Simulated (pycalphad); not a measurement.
An equivalent pycalphad script:

```python
from pycalphad import Database, equilibrium, calculate, variables as v
import numpy as np
db = Database('COST507.tdb')
comps = ['AL', 'TI', 'VA']
phases = ['AL11TI5', 'AL2TI', 'AL3M_D022', 'ALM_D019', 'ALTI', 'BCC_A2', 'FCC_A1', 'HCP_A3', 'LIQUID']
eq = equilibrium(db, comps, phases, {v.X('TI'): 0.0369, v.T: np.arange(1850, 499, -25), v.P: 101325, v.N: 1}, output=['HM', 'SM'])
```

All values are pycalphad results on the COST 507 light-alloy database (1999) (1 atm), not direct measurements. The data set is of 1999 and partly superseded. Phase fractions are per mole of atoms. Kinetics are ignored, which matters at the lower temperatures.

Results at three of the temperatures:

```
T = 1425.00 K, P = 101325 Pa, N = 1 mol of atoms
G = -79669 J/mol, H = 40979 J/mol, S = 84.67 J/(mol K)  (SER reference)
chemical potentials (J/mol): Al -76920, Ti -151419
phase             fraction      x(Al)      x(Ti)
LIQUID              1.0000     0.9631     0.0369
```

```
T = 675.00 K, P = 101325 Pa, N = 1 mol of atoms
G = -28096 J/mol, H = 4805 J/mol, S = 48.74 J/(mol K)  (SER reference)
chemical potentials (J/mol): Al -23617, Ti -144996
phase             fraction      x(Al)      x(Ti)
FCC_A1              0.8564     0.9988     0.0012
AL3M_D022           0.1436     0.7500     0.2500
```

```
T = 525.00 K, P = 101325 Pa, N = 1 mol of atoms
G = -21302 J/mol, H = 551 J/mol, S = 41.62 J/(mol K)  (SER reference)
chemical potentials (J/mol): Al -16635, Ti -143124
phase             fraction      x(Al)      x(Ti)
FCC_A1              0.8530     0.9998   0.000181
AL3M_D022           0.1470     0.7500     0.2500
```

Changes of the phase set, refined by bisection:

| T (K) | phases above | phases below |
|---|---|---|
| 1392.1 | LIQUID | AL3M_D022 + LIQUID |
| 938.0 | AL3M_D022 + LIQUID | AL3M_D022 + FCC_A1 |

Database names, with the compositions (at.%) that they take in these runs: AL3M_D022: Al 75 Ti 25. FCC_A1 is fcc.
